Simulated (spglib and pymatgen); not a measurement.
Space group P2₁/c (No. 14); a = 5.0798 Å, b = 8.1909 Å, c = 8.8338 Å, α = γ = 90.00°, β = 121.00°

```csv
atom,site,symmetry,x,y,z
Mg,4e,1,0.5120,0.3566,0.1088
Mg,2b,-1,0.5000,0.5000,0.5000
P,4e,1,0.1632,0.1952,0.1993
O,4e,1,0.3071,0.0753,0.3552
O,4e,1,0.3173,0.3646,0.2612
O,4e,1,0.8172,0.1990,0.1236
O,4e,1,0.2396,0.1448,0.0590
```

Q: Expand the sites to the full conventional cell.

A: 26 atoms, in fractional coordinates:

```
atom       x       y       z
----  ------  ------  ------
Mg    0.4880  0.6434  0.8912
Mg    0.4880  0.8566  0.3912
Mg    0.5120  0.1434  0.6088
Mg    0.5120  0.3566  0.1088
Mg    0.5000  0.0000  0.0000
Mg    0.5000  0.5000  0.5000
P     0.1632  0.1952  0.1993
P     0.1632  0.3048  0.6993
P     0.8368  0.6952  0.3007
P     0.8368  0.8048  0.8007
O     0.3071  0.0753  0.3552
O     0.3071  0.4247  0.8552
O     0.6929  0.5753  0.1448
O     0.6929  0.9247  0.6448
O     0.3173  0.1354  0.7612
O     0.3173  0.3646  0.2612
O     0.6827  0.6354  0.7388
O     0.6827  0.8646  0.2388
O     0.1828  0.6990  0.3764
O     0.1828  0.8010  0.8764
O     0.8172  0.1990  0.1236
O     0.8172  0.3010  0.6236
O     0.2396  0.1448  0.0590
O     0.2396  0.3552  0.5590
O     0.7604  0.6448  0.4410
O     0.7604  0.8552  0.9410
```

The structure is the DFT-relaxed one (GGA, GGA+U or r2SCAN) of Materials Project entry mp-14396. (spglib and pymatgen; tolerance 0.01 Å.)
